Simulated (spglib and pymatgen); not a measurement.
## Ba$_{2}$ZnWO$_{6}$ in Fm-3m

Space group Fm-3m (No. 225); a = b = c = 8.261 Å, α = β = γ = 90.00°

```
atom  site  symmetry       x       y       z
----  ----  --------  ------  ------  ------
Ba      8c      -43m  0.2500  0.2500  0.2500
Zn      4b      m-3m  0.5000  0.5000  0.5000
W       4a      m-3m  0.0000  0.0000  0.0000
O      24e      4m.m  0.0000  0.0000  0.2377
```

Q: Do the factor-group analysis of the Γ-point phonons.

A: Point group m-3m, 10 atoms in the primitive cell, 30 modes. Γ = A1g + Eg + T1g + 2T2g + 5T1u + T2u. Acoustic: T1u. IR active: 4T1u. Raman active: A1g + Eg + 2T2g. Silent: T1g + T2u. (Labels as in phonopy's character tables, standard setting.)

The structure is the DFT-relaxed one (GGA, GGA+U or r2SCAN) of Materials Project entry mp-548615. By spglib and pymatgen, symprec 0.01 Å.
